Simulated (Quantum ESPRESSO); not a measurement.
Electric field gradients in HfPbSO2 (changed cell)

```
CELL_PARAMETERS angstrom
      5.11983     0.00000     0.00000
      0.00000     4.12532     0.00000
      0.00000     0.00000     4.12532
ATOMIC_POSITIONS crystal
  Hf 0.50000 0.50000 0.50000
  Pb 0.00000 0.00000 0.00000
  S  0.00000 0.50000 0.50000
  O  0.50000 0.00000 0.50000
  O  0.50000 0.50000 0.00000
```
The cell was made here from a computed Materials Project entry: one of 3 O replaced by S, cell and atoms relaxed (PBE without dispersion, pw.x of a modified build of Quantum ESPRESSO, symmetry kept). The parent is HfPbO3 in Pm-3m; whether this form has been observed was not checked. The swapped cell is a model, not a known phase. Stability against distortions was not tested. The run has no spin polarisation.

Computed: field gradients by a PBE PAW density (pw.x of Quantum ESPRESSO, JTH datasets) with the all-electron reconstruction of Petrilli and co-workers, 22.5 Ha, k-mesh 6×6×6 through Γ.

```json
[
 {"site": "Hf (atom 1)", "site symmetry": "4/mmm", "Vzz (a.u.)": "5.342", "η_Q": "0.00", "∣C_Q∣ (MHz)": "4230 (¹⁷⁷Hf)"},
 {"site": "Pb (atom 2)", "site symmetry": "4/mmm", "Vzz (a.u.)": "3.714", "η_Q": "0.00", "∣C_Q∣ (MHz)": "–"},
 {"site": "S (atom 3)", "site symmetry": "4/mmm", "Vzz (a.u.)": "-0.201", "η_Q": "0.00", "∣C_Q∣ (MHz)": "3.21 (³³S)"},
 {"site": "O (atoms 4, 5)", "site symmetry": "mmm", "Vzz (a.u.)": "0.453", "η_Q": "0.09", "∣C_Q∣ (MHz)": "2.73 (¹⁷O)"}
]
```

Quadrupole moments taken as inputs (sizes, barn, from the tables of PySCF and pymatgen): ¹⁷⁷Hf 3.37, ³³S 0.0678, ¹⁷O 0.0256.

Convention: |Vzz| is the largest principal value, η_Q = (Vxx − Vyy)/Vzz, |C_Q| = |eQVzz/h|. Cores are frozen. Against all-electron runs on small test molecules, this scheme's |Vzz| missed by −3 % on S, −2 to +6 % on O. Hf, Pb had no test against all-electron runs. Spin–orbit coupling is left out, a limit on Hf, Pb.
